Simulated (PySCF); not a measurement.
Gas-phase reaction: BCl3 + 2 BH3 ⇌ 3 BH + 3 HCl

Method: PySCF energies plus ideal-gas RRHO corrections (1 bar). 'Table' is the NASA 1993 thermochemical table (part measured, part estimated). † marks an energy on the PBE0/def2-TZVP geometry and frequencies; other levels use their own. CCSD(T) freezes the core. 6-31G* has spherical d functions here. All species are closed-shell singlets. B3LYP is the form with VWN-RPA correlation. CCSD(T) isn't extrapolated to the basis-set limit; its ΔH°(298 K) is 1258.7 kJ in def2-SVP and 1220.3 kJ in def2-TZVPP. The harmonic model lacks anharmonicity and excited electronic states, which grow with temperature; levels with a mode under 35 cm⁻¹ are left out. The table's entry may be an old estimate for BH3, BH (not checked at source).

```tsv
level	ΔH°(298 K), kJ	minus table	ΔG°(1400 K), kJ
table	1240.6	-	645.8
B3LYP/6-31G*	1366.3	125.7	776.5
CCSD(T)/def2-SVP†	1258.7	18.1	670.5
HF/6-31G*	1262.3	21.7	669.2
PBE/def2-SVP	1402.4	161.8	816.4
PBE/def2-TZVP†	1348.0	107.4	759.8
PBE0/def2-QZVP†	1340.9	100.3	752.7
PBE0/def2-TZVP	1352.3	111.7	764.1
r2SCAN/def2-TZVP†	1387.9	147.3	799.7
ωB97M-V/def2-TZVP†	1295.8	55.2	707.6
ωB97X-V/def2-TZVP†	1318.9	78.3	730.7
```
